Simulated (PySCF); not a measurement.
Gas-phase reaction: 3 Br₂ + 2 H₂BNH₂ ⇌ 2 BBr₃ + 2 H + 2 NH₃

Energies from PySCF, thermal terms from the rigid-rotor harmonic-oscillator model, ideal gas at 1 bar. † marks an energy on the PBE0/def2-TZVP geometry and frequencies; other levels use their own. CCSD(T) freezes the core. Open shells (unrestricted): H (multiplicity 2); the rest are closed-shell singlets. B3LYP is the form with VWN-RPA correlation. Br: all electrons, no relativistic terms. H₂BNH₂: computed as isolated molecules; such fragments, hydroxides, amides, oligomers or adducts are transient or little studied in the gas. CCSD(T) isn't extrapolated to the basis-set limit.

```tsv
level	ΔH°(298 K), kJ
B3LYP/def2-TZVP†	79
BLYP/def2-TZVP†	…
CCSD(T)/def2-TZVPP†	…
HF/def2-TZVP†	…
PBE/def2-TZVP†	13
PBE0/def2-QZVP†	2
PBE0/def2-TZVP	-4
LDA/def2-TZVP†	…
ωB97X-V/def2-TZVP†	11
```

Q: What belongs in the gaps?

A: 
- BLYP/def2-TZVP†, ΔH°(298 K), kJ: 95
- CCSD(T)/def2-TZVPP†, ΔH°(298 K), kJ: -28
- HF/def2-TZVP†, ΔH°(298 K), kJ: -48
- LDA/def2-TZVP†, ΔH°(298 K), kJ: 16
